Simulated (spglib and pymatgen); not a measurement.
Space group P-3m1 (No. 164); a = 5.878 Å, b = 5.878 Å, c = 4.624 Å, α = 90.00°, β = 90.00°, γ = 120.00°

```csv
atom,site,symmetry,x,y,z
Ti,1a,-3m.,0.0000,0.0000,0.0000
H,2d,3m.,0.3333,0.6667,0.0879
H,6i,.m.,0.2392,0.4783,0.3862
N,2d,3m.,0.3333,0.6667,0.3088
F,6i,.m.,0.3039,0.1519,0.2300
```

Q: Compute the powder pattern for Mo Kα radiation (λ = 0.71073 Å).

A: Simulated powder pattern, Mo Kα, λ = 0.71073 Å (kinematic, ideal powder, no thermal factors, no anomalous dispersion; the 30 strongest lines at most, above 1 %, up to 2θ = 45°):

```
2θ (°)  d (Å)  I/Imax (%)                    hkl
------  -----  ----------  ---------------------
8.01    5.091          97             (1 0 -1 0)
8.82    4.624          15                 (0001)
11.92   3.423          67  (0 1 -1 1)+(1 0 -1 1)
13.89   2.939          13             (1 1 -2 0)
16.05   2.545         3.7             (2 0 -2 0)
16.47   2.480          10             (1 1 -2 1)
17.68   2.312         7.9                 (0002)
18.34   2.230         100  (2 0 -2 1)+(0 2 -2 1)
19.44   2.105         6.4             (1 0 -1 2)
21.29   1.924         4.1             (2 1 -3 0)
22.55   1.817          14             (1 1 -2 2)
23.08   1.776          17  (2 1 -3 1)+(1 2 -3 1)
23.97   1.711          31  (2 0 -2 2)+(0 2 -2 2)
25.78   1.593         6.9  (3 0 -3 1)+(0 3 -3 1)
27.81   1.479          14  (2 1 -3 2)+(1 2 -3 2)
27.99   1.470          22             (2 2 -4 0)
29.15   1.412         4.4             (3 1 -4 0)
29.40   1.401         4.0             (2 2 -4 1)
30.11   1.368         5.7  (3 0 -3 2)+(0 3 -3 2)
30.18   1.365         7.7             (1 1 -2 3)
30.52   1.350         7.2  (3 1 -4 1)+(1 3 -4 1)
31.27   1.318          11  (0 2 -2 3)+(2 0 -2 3)
33.67   1.227         8.2  (0 4 -4 1)+(4 0 -4 1)
34.36   1.203         3.9  (1 2 -3 3)+(2 1 -3 3)
35.43   1.168         5.9             (3 2 -5 0)
36.30   1.141         4.3  (0 3 -3 3)+(3 0 -3 3)
36.58   1.132         4.2  (2 3 -5 1)+(3 2 -5 1)
36.75   1.127         3.5  (0 1 -1 4)+(1 0 -1 4)
37.17   1.115         5.4  (0 4 -4 2)+(4 0 -4 2)
44.33   0.942         4.9  (4 2 -6 1)+(2 4 -6 1)
```

Structure: Materials Project mp-1189965, relaxed with DFT. (spglib and pymatgen; tolerance 0.01 Å.)
